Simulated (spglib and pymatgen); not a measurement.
```cif
data_O16Se4Tl8
_chemical_formula_sum 'Tl8 Se4 O16'
_space_group_name_H-M_alt 'P212121'
_space_group_IT_number 19
_space_group_name_Hall 'P 2ac 2ab'
_cell_length_a 6.29741
_cell_length_b 7.87774
_cell_length_c 10.66122
_cell_angle_alpha 90.000
_cell_angle_beta 90.000
_cell_angle_gamma 90.000
loop_
_atom_site_label
_atom_site_type_symbol
_atom_site_symmetry_multiplicity
_atom_site_Wyckoff_symbol
_atom_site_fract_x
_atom_site_fract_y
_atom_site_fract_z
_atom_site_occupancy
Tl1 Tl 4 a 0.52526 0.24516 0.21484 1
Tl2 Tl 4 a 0.02530 0.42168 0.41910 1
Se1 Se 4 a 0.01080 0.95535 0.41670 1
O1 O 4 a 0.92559 0.25527 0.05350 1
O2 O 4 a 0.19841 0.46930 0.17784 1
O3 O 4 a 0.45258 0.44771 0.44869 1
O4 O 4 a 0.21587 0.05025 0.34863 1
```

### Question
Do the factor-group analysis of the Γ-point phonons.

### Answer
Point group 222, 28 atoms in the primitive cell, 84 modes. Γ = 21A + 21B1 + 21B2 + 21B3. Acoustic: B1 + B2 + B3. IR active: 20B1 + 20B2 + 20B3. Raman active: 21A + 20B1 + 20B2 + 20B3. Silent: none. (Labels as in phonopy's character tables, standard setting.)

Coordinates from mp-559961 of the Materials Project (computed, not measured). Worked out with spglib and pymatgen to 0.01 Å.
